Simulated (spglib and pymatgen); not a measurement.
# Rb$_{2}$W$_{2}$O$_{7}$ in P2₁/c

Space group P2₁/c (No. 14); a = 3.9383 Å, b = 14.2091 Å, c = 6.0885 Å, α = 90.00°, β = 90.41°, γ = 90.00°

```
atom  site  symmetry       x       y       z
----  ----  --------  ------  ------  ------
Rb      4e         1  0.4899  0.3276  0.1695
W       4e         1  0.0521  0.5620  0.2839
O       4e         1  0.0046  0.6804  0.1952
O       4e         1  0.0052  0.9215  0.0873
O       2c        -1  0.0000  0.0000  0.5000
O       4e         1  0.4899  0.0525  0.2235
```

Task: List all atoms of the conventional cell.

Result: 22 atoms, in fractional coordinates:

```csv
atom,x,y,z
Rb,0.4899,0.1724,0.6695
Rb,0.4899,0.3276,0.1695
Rb,0.5101,0.6724,0.8305
Rb,0.5101,0.8276,0.3305
W,0.0521,0.5620,0.2839
W,0.0521,0.9380,0.7839
W,0.9479,0.0620,0.2161
W,0.9479,0.4380,0.7161
O,0.0046,0.6804,0.1952
O,0.0046,0.8196,0.6952
O,0.9954,0.1804,0.3048
O,0.9954,0.3196,0.8048
O,0.0052,0.5785,0.5873
O,0.0052,0.9215,0.0873
O,0.9948,0.0785,0.9127
O,0.9948,0.4215,0.4127
O,0.0000,0.0000,0.5000
O,0.0000,0.5000,0.0000
O,0.4899,0.0525,0.2235
O,0.4899,0.4475,0.7235
O,0.5101,0.5525,0.2765
O,0.5101,0.9475,0.7765
```

Coordinates from mp-19144 of the Materials Project (computed, not measured). Worked out with spglib and pymatgen to 0.01 Å.
